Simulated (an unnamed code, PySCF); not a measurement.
Bond stretch in NH, triplet.

Levels of theory: UKS-B3LYP = unrestricted B3LYP/cc-pVTZ run with PySCF; UKS-BHandHLYP = unrestricted BHandHLYP/cc-pVTZ run with PySCF; NEVPT4(SD) = FIC NEVPT4(SD) on CASSCF(6,5)/cc-pVTZ, frozen core run with the unnamed code.

Energies are in kJ/mol, each relative to the lowest point of its own curve near equilibrium.

```csv
R / Å,UKS-B3LYP,UKS-BHandHLYP,NEVPT4(SD)
0.83,128.5,119.6,128.3
0.89,56.7,[?],56.3
0.93,27.9,[?],27.4
0.97,10.4,[?],10.1
0.99,5.1,2.8,4.9
1.04,0.0,0.0,0.0
1.08,2.5,[?],2.6
1.15,16.7,[?],17.0
1.19,28.9,36.2,29.1
1.28,62.8,[?],62.3
1.41,119.3,136.8,115.9
1.56,184.6,204.9,174.7
1.74,250.8,263.9,232.3
1.89,289.6,293.9,267.0
2.11,324.2,318.5,298.4
2.25,337.0,327.3,309.6
2.54,351.7,337.3,321.1
2.81,358.0,341.7,325.2
3.14,361.6,344.3,327.1
3.67,363.8,346.0,328.0
4.17,364.4,346.5,328.3
```

Problem. Fill in the missing entries.

Solution. 
- 0.89, UKS-BHandHLYP: 50.1
- 0.93, UKS-BHandHLYP: 22.9
- 0.97, UKS-BHandHLYP: 7.2
- 1.08, UKS-BHandHLYP: 4.4
- 1.15, UKS-BHandHLYP: 22.0
- 1.28, UKS-BHandHLYP: 74.5

The unrestricted determinant behind UKS-B3LYP is spin-contaminated at 1.74 to 4.17 Å (<S²> up to 3.0, against 2.00 for a pure triplet). The unrestricted determinant behind UKS-BHandHLYP is spin-contaminated at 1.56 to 4.17 Å (<S²> up to 3.0, against 2.00 for a pure triplet).
